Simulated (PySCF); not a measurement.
Gas-phase reaction: (CH3)3SiOH + 2 CO = CH3Si(OH)3 + 2 C2H2 (acetylene)

Computed with PySCF and rigid-rotor harmonic-oscillator thermochemistry at 1 bar. † marks an energy on the PBE0/def2-TZVP geometry and frequencies; other levels use their own. MP2 and CCSD(T) freeze the core. 6-31G* has spherical d functions here. All species are closed-shell singlets. B3LYP is the form with VWN-RPA correlation. CH3Si(OH)3: computed as isolated molecules; such fragments, hydroxides, amides, oligomers or adducts are transient or little studied in the gas. MP2 isn't extrapolated to the basis-set limit. CCSD(T) isn't extrapolated to the basis-set limit.

```csv
level,"ΔH°(298 K), kJ"
B3LYP/def2-TZVP†,118
BLYP/def2-TZVP†,115
CCSD(T)/def2-SVP†,___
HF/6-31G*,261
HF/def2-TZVP†,___
M06-2X/def2-TZVP†,110
MP2/def2-SVP†,___
PBE/def2-SVP,___
PBE/def2-TZVP†,126
LDA/def2-TZVP†,81
ωB97X-V/def2-TZVP†,159
```

Task: What belongs in the gaps?

Result: 
- CCSD(T)/def2-SVP†, ΔH°(298 K), kJ: 218
- HF/def2-TZVP†, ΔH°(298 K), kJ: 180
- MP2/def2-SVP†, ΔH°(298 K), kJ: 194
- PBE/def2-SVP, ΔH°(298 K), kJ: 176
